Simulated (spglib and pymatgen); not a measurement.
Space group I4/mcm (No. 140); a = 7.151 Å, b = 7.151 Å, c = 11.127 Å, α = 90.00°, β = 90.00°, γ = 90.00°

| atom | site | symmetry | x | y | z |
|---|---|---|---|---|---|
| Rb | 4c | 4/m.. | 0.0000 | 0.0000 | 0.0000 |
| Br | 4d | m.mm | 0.0000 | 0.5000 | 0.0000 |
| F | 16l | ..m | 0.3598 | 0.1402 | 0.1181 |

Q: Decompose the zone-centre vibrations into irreducible representations and say which are IR or Raman active.

A: Point group 4/mmm, 12 atoms in the primitive cell, 36 modes. Γ = 2A1g + A2g + B1g + 2B2g + 3Eg + 2A1u + 4A2u + 3B1u + B2u + 7Eu. Acoustic: A2u + Eu. IR active: 3A2u + 6Eu. Raman active: 2A1g + B1g + 2B2g + 3Eg. Silent: A2g + 2A1u + 3B1u + B2u. (Labels as in phonopy's character tables, standard setting.)

Structure: Materials Project mp-28577, relaxed with DFT. Worked out with spglib and pymatgen to 0.01 Å.
